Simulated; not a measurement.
## Stack of Mo2CS2 MXene under VGe2N4, upper layer turned by 180° in a perpendicular field

What dipole does a perpendicular field induce in the stack of Mo2CS2 MXene under VGe2N4, upper layer turned by 180°? A positive field points along +c.

Program: an electronic-structure code. Level of theory: plane-wave DFT, PBE-D3(BJ), built-in PAW. Results are calculated unless marked as measured.

## Step 1: Starting point

The cell holds 12 atoms: 2 S, 2 Mo, 1 C, 4 N, 2 Ge and 1 V. Cell: a = 3.022 Å, b = 3.022 Å, c = 62.959 Å, α = 90.0°, β = 90.0°, γ = 120.0°. Regions: layer 1: Mo2CS2 MXene, 5 atoms (2 S, 2 Mo and 1 C); layer 2: VGe2N4, 7 atoms (4 N, 2 Ge and 1 V). Vacuum lies along c.

Structure file:

```xyz
12
Lattice="3.0224 0.0000 0.0000 -1.5112 2.6174 0.0000 0.0000 0.0000 62.9594" Properties=species:S:1:pos:R:3
S     0.0000    1.7450   23.5000
Mo    1.5112    0.8725   25.1984
C     0.0000    0.0000   26.3918
Mo    0.0000    1.7450   27.5853
S     1.5112    0.8725   29.2837
N     0.0000    1.7450   32.3837
Ge    0.0000    0.0000   32.9714
N     0.0000    0.0000   34.8114
V     0.0000    1.7450   35.9216
N     0.0000    0.0000   37.0317
Ge    0.0000    0.0000   38.8717
N     0.0000    1.7450   39.4594
```

## Step 2: Relaxing the slab

The starting cell is a guess, so the in-plane lattice and the atoms are relaxed first, with the slab cut off from its images along the normal.

Input file input.yaml:

```yaml
crystal:
  lattice:
    - [3.022368, 0.0, 0.0]
    - [-1.511184, 2.6174474676, 0.0]
    - [0.0, 0.0, 62.9594351366]
  atoms:
    - { symbol: S, position: [0.3333333333, 0.6666666667, 0.3732562077] }
    - { symbol: Mo, position: [0.6666666667, 0.3333333333, 0.4002316411] }
    - { symbol: C, position: [0.0, 0.0, 0.4191879776] }
    - { symbol: Mo, position: [0.3333333333, 0.6666666667, 0.4381443141] }
    - { symbol: S, position: [0.6666666667, 0.3333333333, 0.4651197474] }
    - { symbol: "N", position: [0.3333333333, 0.6666666667, 0.5143578003] }
    - { symbol: Ge, position: [0.0, 0.0, 0.5236934007] }
    - { symbol: "N", position: [0.0, 0.0, 0.5529185676] }
    - { symbol: V, position: [0.3333333333, 0.6666666667, 0.5705507963], spin: 1.0 }
    - { symbol: "N", position: [0.0, 0.0, 0.588183025] }
    - { symbol: Ge, position: [0.0, 0.0, 0.6174081919] }
    - { symbol: "N", position: [0.3333333333, 0.6666666667, 0.6267437923] }
  periodic: [true, true, false]
magnetization:
  spin_polarized: true
kpoints:
  mp_grid: { grid: [12, 12, 1] }
hamiltonian:
  xc: pbe
  dispersion: d3bj
scf:
  occupations: { method: fermi_dirac, width: 0.05 }
  convergence: { dr2_threshold: 1.0e-09 }
relax:
  f_tol: 0.004
  max_steps: 90
  cell: {}
output:
  write_potential: true
  write_density: true
  volumetric_format: npy
```

Started as:

```
$ dft run input.yaml --threads 4 --pin off --max-ram 12288MiB --backend cpu --events-out ev --progress --plain --runs-dir out
```

Numbers of over 12 decimals in the logs are rounded to 6 here.

The program printed:

```text
Warning: relax.cell: scf.convergence.dr2_threshold = 1e-9 eV is looser than the 1.78070004421e-10 eV advised for a relaxation that steers and ends on the stress (1e-10 eV for each atom of the cell: 12, times the square of relax.cell.stress_2d_tol = 0.05 N/m over 26.0 Å (the atoms' height at the walk's start and 5 Å past either face), 1.926e-2 GPa, over a crystal's default 0.05). What an SCF threshold leaves in a stress goes as its square root, and in the free energy as the threshold itself, and one threshold admits the most on a small cell: [figures from the program's tests cut] Set scf.convergence.dr2_threshold to 1.78070004421e-10 eV or tighter. [rest of the remark cut]
Engine: dft, x86_64-unknown-linux-gnu
Pseudopotentials: kind: paw
Pseudopotential: S, paw, valence charge 6, recommended cutoff 420 eV (normal), S.paw
Pseudopotential: Mo, paw, valence charge 14, recommended cutoff 420 eV (normal), Mo.paw
Pseudopotential: C, paw, valence charge 4, recommended cutoff 420 eV (normal), C.paw
Pseudopotential: N, paw, valence charge 5, recommended cutoff 420 eV (normal), N.paw
Pseudopotential: Ge, paw, valence charge 14, recommended cutoff 420 eV (normal), Ge.paw
Pseudopotential: V, paw, valence charge 13, recommended cutoff 420 eV (normal), V.paw
Functional definition: PBE
  parameter kappa = 0.804
  parameter beta = 0.066725
  exchange = pbe_x(kappa = kappa, mu = beta*pi^2/3)
  correlation = pbe_c(beta = beta)
Crystal: 12 atoms, lattice volume = 498.065 Å³
Basis set: ecut = 420 eV, 9559 PW (Γ), exchange–correlation on 48×48×864 points (8 copies of the dense FFT grid, shifted against one another)
Bands: 65, of which v1, the nominal top of the filled ones, is band 53 counted from 1 (52 counted from 0)
Symmetry: 6 space group operations
Space group: P3m1 (ITA 156), of the structure as read, at distance tolerance 7.9e-5 Å
Magnetic group: BNS 156.49 (UNI 1279), of the structure as read, at distance tolerance 7.9e-5 Å
k-points: 19 of 144 (time reversal used)
Non-local potential: S, projectors of the file, l = 0: 2, l = 1: 2, l = 2: 2
Non-local potential: Mo, projectors of the file, l = 0: 3, l = 1: 2, l = 2: 2, l = 3: 1
Non-local potential: C, projectors of the file, l = 0: 2, l = 1: 2, l = 2: 1
Non-local potential: N, projectors of the file, l = 0: 2, l = 1: 2, l = 2: 1
Non-local potential: Ge, projectors of the file, l = 0: 2, l = 1: 2, l = 2: 3, l = 3: 1
Non-local potential: V, projectors of the file, l = 0: 3, l = 1: 2, l = 2: 3, l = 3: 1
PAW form: soft (Blöchl's): semilocal exchange-correlation on the pseudo side does not see the compensation charge
PAW one-centre angular grid: S, 110 points (default); XC on 64 Gauss nodes
PAW one-centre angular grid: Mo, 590 points (default); XC on 64 Gauss nodes
PAW one-centre angular grid: C, 110 points (default); XC on 64 Gauss nodes
PAW one-centre angular grid: N, 110 points (default); XC on 64 Gauss nodes
PAW one-centre angular grid: Ge, 590 points (default); XC on 64 Gauss nodes
PAW one-centre angular grid: V, 590 points (default); XC on 64 Gauss nodes
Starting moments: Σ|m| = 1 μB on 1 of 12 sites
Initial wavefunctions: pseudopotential atomic-orbital guess
Functional: x = pbe(κ = 0.804, μ = 0.219515), c = pbe(β = 0.066725)
SCF iter   1: F=—  HF=-25026.690715 eV  |F-HF|=—  |Δ(HF+E_count)|=         —  Δρ=4.79e-2 (↑4.79e-2 ↓4.64e-2)  dr2=1.38e2  dr2_m=2.68e-1  M=0.267 μB ∫|m|=0.507 μB  β_m=0.30  ethr=3.10e-3  ⟨swp⟩=12.3  Hψ=16124  notcnv=0  defer=22
Mixer restart at iter 1: flushing history
preconditioner: auto → LDOS  [metal: Δε(μ)=0.063 eV  Ē_g=14.365 eV  σ=0.050 eV  W_gap=0.29  n_scr=42 (ndim 8)  ℏωp=15.0 eV  f_vac=0.690  D(μ)=2.56/eV (n_scr^D=18)]
spin=Collinear: LDOS preconditioning applied to the charge; magnetization (m = ρ↑ − ρ↓) channel mixes plain (no charge-response kernel on spin).
SCF iter   2: F=—  HF=-25013.537061 eV  |F-HF|=—  |Δ(HF+E_count)|=    1.32e1  Δρ=1.85e-2 (↑1.84e-2 ↓1.85e-2)  dr2=1.04e1  dr2_m=1.95e-2  M=0.687 μB ∫|m|=0.827 μB  β_m=0.36  ethr=3.10e-3  ⟨swp⟩=4.4  Hψ=7209  notcnv=0  defer=106
SCF iter   3: F=—  HF=-25012.026203 eV  |F-HF|=—  |Δ(HF+E_count)|=    1.51e0  Δρ=8.79e-3 (↑8.16e-3 ↓8.79e-3)  dr2=4.04e0  dr2_m=1.43e-2  M=0.850 μB ∫|m|=0.968 μB  β_m=0.56  ethr=3.10e-3  ⟨swp⟩=3.6  Hψ=5574  notcnv=0  defer=111
SCF iter   4: F=—  HF=-25011.964782 eV  |F-HF|=—  |Δ(HF+E_count)|=   6.14e-2  Δρ=4.24e-3 (↑4.20e-3 ↓4.24e-3)  dr2=4.04e-1  dr2_m=5.33e-3  M=0.882 μB ∫|m|=1.017 μB  β_m=0.52  ethr=3.10e-3  ⟨swp⟩=3.2  Hψ=3555  notcnv=0  defer=109
SCF iter   5: F=—  HF=-25011.945619 eV  |F-HF|=—  |Δ(HF+E_count)|=   1.92e-2  Δρ=1.54e-3 (↑1.35e-3 ↓1.54e-3)  dr2=1.94e-1  dr2_m=1.86e-3  M=0.891 μB ∫|m|=1.042 μB  β_m=0.73  ethr=3.85e-4  ⟨swp⟩=3.4  Hψ=5993  notcnv=0  defer=103
SCF iter   6: F=—  HF=-25011.948140 eV  |F-HF|=—  |Δ(HF+E_count)|=         —  Δρ=1.77e-3 (↑1.77e-3 ↓1.54e-3)  dr2=5.48e-2  dr2_m=9.61e-3  M=0.968 μB ∫|m|=1.163 μB  β_m=0.73  ethr=1.85e-4  ⟨swp⟩=3.3  Hψ=4575  notcnv=0  defer=103
SCF iter   7: F=—  HF=-25011.947078 eV  |F-HF|=—  |Δ(HF+E_count)|=   1.06e-3  Δρ=6.77e-4 (↑6.77e-4 ↓6.07e-4)  dr2=1.14e-2  dr2_m=1.21e-3  M=0.976 μB ∫|m|=1.192 μB  β_m=0.81  ethr=5.22e-5  ⟨swp⟩=2.9  Hψ=4919  notcnv=0  defer=104
SCF iter   8: F=—  HF=-25011.947281 eV  |F-HF|=—  |Δ(HF+E_count)|=   2.03e-4  Δρ=4.77e-4 (↑4.77e-4 ↓4.70e-4)  dr2=6.59e-3  dr2_m=1.28e-4  M=0.978 μB ∫|m|=1.202 μB  β_m=0.65  ethr=1.09e-5  ⟨swp⟩=3.2  Hψ=5672  notcnv=0  defer=104
SCF iter   9: F=—  HF=-25011.946067 eV  |F-HF|=—  |Δ(HF+E_count)|=   1.21e-3  Δρ=1.36e-4 (↑1.31e-4 ↓1.36e-4)  dr2=5.89e-4  dr2_m=1.66e-5  M=0.978 μB ∫|m|=1.206 μB  β_m=0.55  ethr=6.28e-6  ⟨swp⟩=3.0  Hψ=4909  notcnv=0  defer=103
SCF iter  10: F=—  HF=-25011.945989 eV  |F-HF|=—  |Δ(HF+E_count)|=   7.80e-5  Δρ=6.80e-5 (↑6.33e-5 ↓6.80e-5)  dr2=8.44e-5  dr2_m=1.02e-5  M=0.979 μB ∫|m|=1.208 μB  β_m=0.51  ethr=5.61e-7  ⟨swp⟩=3.6  Hψ=5268  notcnv=0  defer=103
SCF iter  11: F=—  HF=-25011.945924 eV  |F-HF|=—  |Δ(HF+E_count)|=   6.55e-5  Δρ=4.44e-5 (↑4.44e-5 ↓2.20e-5)  dr2=3.68e-5  dr2_m=3.69e-6  M=0.980 μB ∫|m|=1.210 μB  β_m=0.48  ethr=8.04e-8  ⟨swp⟩=3.3  Hψ=5178  notcnv=0  defer=103
SCF iter  12: F=—  HF=-25011.945924 eV  |F-HF|=—  |Δ(HF+E_count)|=   8.06e-8  Δρ=1.39e-5 (↑9.62e-6 ↓1.39e-5)  dr2=6.05e-7  dr2_m=5.02e-7  M=0.980 μB ∫|m|=1.211 μB  β_m=0.55  ethr=3.51e-8  ⟨swp⟩=2.9  Hψ=3834  notcnv=0  defer=103
[...]
relax step   6: F+E_penalty+E_count = -25012.08692577 eV  Δ(F+E_penalty+E_count) = -1.373e-5 eV  max|allowed force component| = 3.605e-3 eV/Å  Δτ_max = 0.0031 Å  P = -0.010 N/m  Ω = 497.716 Å³  energy of the carried Pulay correction = +1.996e-4 eV  fix = [c, alpha, beta]  reactions: c -0.000 N/m  (10 SCF iters, accepted)
Initial wavefunctions: pseudopotential atomic-orbital guess (no wavefunctions were taken with the density)
iter 1 solved again at ethr=1.44e-7 eV; its pass at ethr=3.10e-3 eV (dr2=1.51e-4 eV) is discarded
SCF iter   1: F=—  HF=-25012.086440 eV  |F-HF|=—  |Δ(HF+E_count)|=         —  Δρ=9.15e-7 (↑8.80e-7 ↓9.15e-7)  dr2=1.54e-8  dr2_m=4.83e-11  M=0.970 μB ∫|m|=1.208 μB  β_m=0.65  ethr=1.44e-7  ⟨swp⟩=7.2  Hψ=29100  notcnv=0
eigensolver tolerance schedule: the retry pair's looser diagonalisation over-reported the residual by 9768.33 of it (diagonalisation noise at 0.83 of the residual, at the tolerance the schedule requests for it); recorded, not acted on — ethr = c·dr2/N_el stays at c = 1.0e-1
preconditioner: auto → LDOS  [metal: Δε(μ)=0.086 eV  Ē_g=13.506 eV  σ=0.050 eV  W_gap=0.39  n_scr=40 (ndim 8)  ℏωp=15.0 eV  f_vac=0.692  D(μ)=2.37/eV (n_scr^D=18)]
spin=Collinear: LDOS preconditioning applied to the charge; magnetization (m = ρ↑ − ρ↓) channel mixes plain (no charge-response kernel on spin).
SCF iter   2: F=—  HF=-25012.086767 eV  |F-HF|=—  |Δ(HF+E_count)|=   3.27e-4  Δρ=6.98e-7 (↑6.98e-7 ↓6.40e-7)  dr2=2.29e-8  dr2_m=4.29e-11  M=0.970 μB ∫|m|=1.208 μB  β_m=0.30  ethr=1.47e-11  ⟨swp⟩=6.9  Hψ=11657  notcnv=0
SCF iter   3: F=—  HF=-25012.086767 eV  |F-HF|=—  |Δ(HF+E_count)|=   3.62e-9  Δρ=4.47e-7 (↑4.47e-7 ↓4.36e-7)  dr2=6.89e-9  dr2_m=1.59e-11  M=0.970 μB ∫|m|=1.208 μB  β_m=0.65  ethr=1.47e-11  ⟨swp⟩=2.5  Hψ=4103  notcnv=0
SCF iter   4: F=-25012.086767 eV  HF=-25012.086767 eV  |F-HF|=2.34e-9  |Δ(HF+E_count)|=   1.75e-9  Δρ=1.90e-7 (↑1.90e-7 ↓1.74e-7)  dr2=6.44e-10  dr2_m=5.93e-12  M=0.970 μB ∫|m|=1.208 μB  ethr=1.00e-12  ⟨swp⟩=16.2  Hψ=24237  notcnv=0
SCF 7 converged in 4 iterations: F = -25012.086767 eV  dr2 = 6.44e-10
relax step   7: F+E_penalty+E_count = -25012.08676711 eV  Δ(F+E_penalty+E_count) = +1.587e-4 eV  max|allowed force component| = 3.603e-3 eV/Å  Δτ_max = 0.0000 Å  P = -0.011 N/m  Ω = 497.716 Å³  fix = [c, alpha, beta]  reactions: c -0.000 N/m  stress off target by 1.08e-2 N/m on what of the cell is left free  SCF on the basis re-selected at this cell (its energy is not comparable with the rows above)  (4 SCF iters)
basis re-selected at this cell: Δ(F+E_penalty+E_count) = +1.587e-4 eV, ΔP = -0.001 N/m vs the last step (what re-selecting the basis moved, of the pressure what is left beyond the Pulay correction that the steps carried, after the strain that the cell walked since its last selection, with what the two solves' SCF thresholds leave and, on support functions, any second-order correction that the steps lacked; it is no m [...]
WARN: The output density's exchange-correlation potential varies sharply where the density is thin. Do not read a vacuum level from v_tot or v_xc, or from such a field of the output density. On a cell that repeats whose density bears no net charge and no dipole along the vacuum's axis use v_es (v_loc + v_h of the components); under efield.dipole_correction with no amplitude use v_es + v_field, which holds any externa [...]
SCF converged after 4 iterations
Magnetization: 0.9703 μB (52.9852 up, 52.0148 down)
Absolute magnetization: 1.2081 μB (∫|ρ↑−ρ↓|, with the PAW one-centre terms)
Spin contamination: 0.0586 ħ² per cell (⟨S²⟩ above its minimum at these occupations)
Per-site moments (μB) at R_I (Å): [(-2.1950397871434826e-5, 0.996235), (7.292033530961831e-5, 0.890751), (7.728289066294064e-5, 0.890751), (-5.44898286618939e-5, 0.891056), (0.000113851, 0.994412), (0.00304285, 0.766436), (0.00292727, 0.766436), (-0.051498, 0.771630), (0.771109, 0.856440), (-0.050684, 0.775238), (0.00308812, 0.765058), (0.00372113, 0.765058)]
Free energy (F): -25012.086767 eV
Harris-Foulkes:  -25012.086767 eV  (|F-HF|=2.34e-9)
Internal energy: -25012.064623 eV  (E = F + TS)
E sigma→0 (E₀):  -25012.075695 eV
Entropy (-TS):   -0.022144 eV (-1.845 meV/atom)
Fermi energy:    -5.395590 eV
--- Per-component energies (eV) ---
  E_band       = -2512.790819
  E_kinetic    = 2270.751788
  E_local      = -1233233.288073  (includes V_loc(G=0)·N_el)
  E_nonlocal   = 1349.667188
  E_hartree    = 614804.293611
  E_xc         = -1133.269254
  E_vxc        = -1295.934418  (∫ρ·V_xc dr)
  E_paw        = -13368.652357  (= ΣΔE_a)
  E_vpaw       = -1212.573065  (= ΣTr[D̂ρ^β])
  E_aug_tail   = 0.001105  (compensation charges beyond the density's cutoff)
  E_ewald      = 604302.261469
  E_disp       = -3.830101  (pairwise vdW)
  E_smearing   = -0.022144  (= −TS)
  E_closure    = -0.000000  (closes the sum)
  Σ components = -25012.086767   (vs F -25012.086767, Δ=0.00e0)
--- Forces (eV/Å), atoms counted from 1 ---
  atom   1  S      0.00000000    -0.00000000     0.00058901
  atom   2  Mo     0.00000000     0.00000000    -0.00246176
  atom   3  C     -0.00000000    -0.00000000     0.00117804
  atom   4  Mo     0.00000000    -0.00000000    -0.00121632
  atom   5  S      0.00000000     0.00000000     0.00044549
  atom   6  N      0.00000000    -0.00000000     0.00170513
  atom   7  Ge     0.00000000     0.00000000    -0.00055034
  atom   8  N      0.00000000    -0.00000000    -0.00168086
  atom   9  V      0.00000000    -0.00000000    -0.00077422
  atom  10  N      0.00000000    -0.00000000     0.00360283
  atom  11  Ge    -0.00000000     0.00000000    -0.00184179
  atom  12  N      0.00000000    -0.00000000     0.00100555
  max |Σ_I F_I| component: 7.59e-7 eV/Å
--- 2D stress c σ (N/m, compression-positive) ---
       -0.010788      -0.000000      -0.000000
       -0.000000      -0.010788       0.000000
       -0.000000       0.000000      -0.000000
  P = ½ c Tr σ = -0.0108 N/m
--- Band table (eV; the first three rows and the last of 38) ---
  k-point 0 ↑: bands = [... 49 lower, -6.6475, -6.6101, -5.5266, -5.3710, -5.3710, -5.0644, -5.0644, -4.1459, ... 8 higher]
  k-point 1 ↑: bands = [... 49 lower, -6.9754, -6.5261, -5.5593, -5.5021, -5.4572, -4.9907, -4.6830, -3.8525, ... 8 higher]
  k-point 2 ↑: bands = [... 49 lower, -7.2081, -6.6441, -5.9368, -5.7441, -5.6290, -4.8288, -4.0328, -3.9982, ... 8 higher]
  k-point 18 ↓: bands = [... 49 lower, -7.0347, -5.6296, -5.1705, -4.6451, -4.6437, -4.3410, -4.0823, -4.0716, ... 8 higher]
  the weakly bound empty levels are not read free of the cell's end (no_gap_told)
--- Relaxed structure (6 steps of the walk, 6 accepted, 1 SCFs on fresh bases) ---
  F+E_penalty+E_count = -25012.08676711 eV   max|allowed force component| = 3.603e-3 eV/Å   (the final SCF, on the basis selected at the relaxed cell)
  cell:  # Å, volume = 497.7155 Å³
    - [3.021307, 0, 0]
    - [-1.510654, 2.616529, 0]
    - [0, 0, 62.9594351366]
  atoms:
    - { symbol: S, position: [0.333333, 0.666667, 0.372431] }
    - { symbol: Mo, position: [0.666667, 0.333333, 0.398961] }
    - { symbol: C, position: [-1.2335811384544447e-17, -2.4414626701505813e-17, 0.419179] }
    - { symbol: Mo, position: [0.333333, 0.666667, 0.439416] }
    - { symbol: S, position: [0.666667, 0.333333, 0.465845] }
    - { symbol: N, position: [0.333333, 0.666667, 0.512756] }
    - { symbol: Ge, position: [-1.233581138454445e-17, -2.4414626701505813e-17, 0.522920] }
    - { symbol: N, position: [-1.2335811384544449e-17, -2.4414626701505803e-17, 0.552631] }
    - { symbol: V, position: [0.333333, 0.666667, 0.570573] }
    - { symbol: N, position: [-1.2335811384544453e-17, -2.4414626701505813e-17, 0.588458] }
    - { symbol: Ge, position: [-1.2335811384544455e-17, -2.4414626701505822e-17, 0.618308] }
    - { symbol: N, position: [0.333333, 0.666667, 0.628317] }
```

Elapsed: 4.2 min, on 4 threads of Intel Xeon Platinum 8488C (Sapphire Rapids), shared host; peak memory 1.8 GiB.

Relaxation path:

```csv
step,energy less that of the first step (eV),largest force component (eV/Å),volume (Å³)
1,0.0000,0.7465,498.07
2,-0.0964,0.7079,499.22
3,-0.1312,0.2171,500.83
4,-0.1391,0.1123,499.00
5,-0.1410,0.0220,497.66
6,-0.1410,0.0036,497.72
7*,-0.1408,0.0036,497.72
```

Relaxation steps marked * repeat the geometry before them on a plane-wave basis chosen anew for their cell, so energy and pressure can jump there.

The run keeps the 6 symmetry operations that it works with, so distortions that break them were not tested.

```csv
cell as run,before,after,change
a (Å),3.022,3.021,-0.0 %
b (Å),3.022,3.021,-0.0 %
```

The atoms that moved most (Å, along periodic axes as changes of fractional coordinates times the final cell, across vacuum about the mean position):

```csv
atom,dx,dy,dz,length
N6,0.000,0.000,-0.101,0.101
N12,0.000,0.000,0.099,0.099
Mo4,0.000,0.000,0.080,0.080
Mo2,0.000,0.000,-0.080,0.080
Ge11,0.000,0.000,0.057,0.057
S1,0.000,0.000,-0.052,0.052
Ge7,0.000,0.000,-0.049,0.049
S5,0.000,0.000,0.046,0.046
```

The relaxed structure:

```xyz
12
Lattice="3.0213 0.0000 0.0000 -1.5107 2.6165 0.0000 0.0000 0.0000 62.9594" Properties=species:S:1:pos:R:3
S     0.0000    1.7444   23.4481
Mo    1.5107    0.8722   25.1184
C     0.0000    0.0000   26.3913
Mo    0.0000    1.7444   27.6654
S     1.5107    0.8722   29.3293
N     0.0000    1.7444   32.2828
Ge    0.0000    0.0000   32.9227
N     0.0000    0.0000   34.7934
V     0.0000    1.7444   35.9229
N     0.0000    0.0000   37.0490
Ge    0.0000    0.0000   38.9283
N     0.0000    1.7444   39.5585
```

This step gave:

```
energy at zero smearing : -25012.0757 eV
total moment            : 0.9703 μB
```

Site moment by atom:

```csv
atom,site moment (μB)
S1,0.000
Mo2,0.000
C3,0.000
Mo4,0.000
S5,0.000
N6,0.003
Ge7,0.003
N8,-0.051
V9,0.771
N10,-0.051
Ge11,0.003
N12,0.004
```

The lattice constant a goes from 3.022 to 3.021 Å.

(Continued in part 2 of 3.)

[Logs are printed without paths, hosts, clocks, repeated set-up lines and the standing remarks that a program may print on its own settings, such as how far it seeks lower states.]

[Hosts, paths, dates, database ids (printed as entryN), source tags and the programs' standing remarks are cut or masked in the printed files.]

[Maps of the electrostatic potential energy from the program leave out the sawtooth potential of an applied field or a dipole correction, so their vacuum need not be flat; planar profiles and work functions include it.]
